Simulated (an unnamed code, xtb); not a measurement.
One start relaxed at several levels (xtb for GFN2-xTB, else the unnamed code in def2-TZVP; the unnamed code runs unrestricted): C2B3, start arrangement: planar ring, atoms in the order B-B-C-C-B.

```xyz
5

B     -0.0710     0.9902    -0.9089
B     -1.2375     0.5265     0.0544
C     -0.6938    -0.6648     0.9426
C      0.8088    -0.9375     0.5281
B      1.1936     0.0854    -0.6161
```
Charge 0, spin multiplicity 2.

Bonds are judged by distance (1.2 times the sum of covalent radii, 1.32 for bridging hydrogen, 1.5 where pieces are held stiffly; atoms across a flat four-ring of two O, N, S or halogen bridges, and doubly bridged s-block atoms, are not joined).

The multiplicity alone is fixed; the levels may sit in different spatial states.

```
level        first stationary point  lowering from it (kcal/mol)                                                                                                                      final structure  point group   B–B bonds (Å)   B–C bonds (Å)  C–C bonds (Å)  lowest mode (cm⁻¹)  rough cost (core-s, shared machine)
-----------  ----------------------  ---------------------------  -----------------------------------------------------------------------------------------------------------------------------------  -----------  --------------  --------------  -------------  ------------------  -----------------------------------
GFN2-xTB                    minimum                          0.0                                   network as at the start; three-dimensional, 5 bonds (3 B with 2 neighbours, 2 C with 2 neighbours)           C2           1.513           1.488          1.324                 193                                    -
PBE0-D3(BJ)                 minimum                          0.0  planar, 7 bonds (1 B with 2 neighbours, 1 B with 3 neighbours, 1 B with 4 neighbours, 1 C with 2 neighbours, 1 C with 3 neighbours)           Cs  1.549 to 1.752  1.485 to 1.588          1.305                 284                                  200
```

The multiplicity was held at 2; other spin states were not compared, and one may lie lower.
GFN2-xTB: Another start of this set ends 2.37 kcal/mol lower at this level (three-dimensional, 6 bonds (2 B with 2 neighbours, 1 B with 3 neighbours, 1 C with 2 neighbours, 1 C with 3 neighbours); C1).
GFN2-xTB: The run left the plane of its flat start without a push: numerical noise or an electronic solution of lower symmetry broke it.
GFN2-xTB: This xTB method has no spin polarisation; the multiplicity only sets the occupations.
PBE0-D3(BJ): Another start of this set ends 3.49 kcal/mol lower at this level (planar, 7 bonds (1 B with 2 neighbours, 1 B with 3 neighbours, 1 B with 4 neighbours, 1 C with 2 neighbours, 1 C with 3 neighbours); Cs).
PBE0-D3(BJ): <S²> is 1.34 against 0.75 for a pure state, so the energy is that of a mixture of spin states.
